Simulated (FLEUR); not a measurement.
FLEUR MaX-8.1, DFT, PBE, all-electron FLAPW, scalar-relativistic valence: zinc-blende GaAs, atoms displaced, 4 atoms. Basis and mesh were picked for this test and aren't claimed converged.

```text
GaAs
&input film=f /
0.0000000000 10.6826217825 10.6826217825
5.3413108913 0.0000000000 5.3413108913
5.3413108913 5.3413108913 -0.0000000000
1.0
1.0 1.0 1.0

4
31 0.9996730000 0.9944820000 0.9946720000
31 0.5004840000 0.0014790000 0.0067440000
33 0.1214660000 0.2525940000 0.2507770000
33 0.6281330000 0.2476290000 0.2506070000

&comp jspins=1 /
&kpt div1=2 div2=4 div3=4 gamma=t /
&end /
```

The program reports k-points after symmetry: 20, basis functions: 501, bands: 43, symmetry operations: 1, Kmax (1/bohr): 3.6.

Hardware: Intel Xeon 6 (Granite Rapids), 96 cores on 1 socket, 2 hardware threads a core, 3 L3 cache groups, 3 NUMA nodes.

Times are wall-clock medians of two to five runs, from launch to exit, with nothing else on the machine. Processes are pinned to neighbouring cores unless said otherwise. Build: conda-forge: Open MPI, OpenMP (LLVM), OpenBLAS on OpenMP threads, ScaLAPACK, FFTW, HDF5. Other compilers and libraries give other times. Scratch files lie in a memory file system. A preparatory run goes ahead and isn't timed. This build's BLAS runs threads of its own beside OpenMP's, on the same cores; «BLAS threads» counts them.

| cores | layout | wall time | speed-up over 2 | efficiency | core-seconds |
|---|---|---|---|---|---|
| 2 | 2 ranks | 25 s | 1.0× | 100 % | 50 |
| 4 | 4 ranks | 15 s | 1.6× | 82 % | 61 |
| 5 | 5 ranks | 13 s | 1.9× | 75 % | 67 |
| 10 | 10 ranks | 10 s | 2.5× | 50 % | 100 |
| 20 | 20 ranks | 8.4 s | 3.0× | 30 % | 170 |
| 40 | 20 ranks × 2 threads, 2 BLAS threads | 6.1 s | 4.1× | 21 % | 240 |
| 96 | 96 ranks | 12 s | 2.1× | 4 % | 1100 |

Efficiency, counted from 2 cores, is near one half at 10 cores. The shortest time, 6.1 s, comes at 40 cores; at 96 the run, laid out as 96 ranks, is slower again (12 s). As resolved by the program: ranks that share one k-point 1 against 24. The share that grows most is that of potential: from 17 % of the time on 2 cores to 27 % on 96. The largest part on 96 cores, H generation and diagonalisation, takes 12 s on 2 and 3.5 s there.
